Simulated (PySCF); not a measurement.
Level of theory: B3LYP-D3(BJ)/def2-SVP run with PySCF. Isolated molecules, 0 K electronic values unless said otherwise. One relaxed conformer stands for a flexible species; it need not be the lowest. B3LYP has the VWN-RPA correlation part, as in Gaussian. Delta-SCF ions had no search for a lower state. Excitations are Tamm–Dancoff values on a coarser integration grid. The basis has no diffuse functions, so Rydberg states are missing or too high.

Reference species (SMILES): `Oc1ccc(O)cc1` (H–O–C–C torsion 0°, C–C–O–H torsion -180°) (neutral, multiplicity 1).

```yaml
hole reorganisation energy (four-point): 0.501 eV
vertical ionisation energy (Delta-SCF): 7.74 eV
T1 excitation (TDA): 3.60 eV
```

Changed species: `Fc1ccc(F)cc1` (X = fluoro; the reference has X = hydroxy).

Task: What does the change do to the hole reorganisation energy (four-point), vertical ionisation energy (Delta-SCF) and T1 excitation (TDA)?

Result: the hole reorganisation energy (four-point) is nearly the same; the vertical ionisation energy (Delta-SCF) increases by 1.37 eV, to 9.11 eV; the T1 excitation (TDA) rises by 0.55 eV, to 4.15 eV.
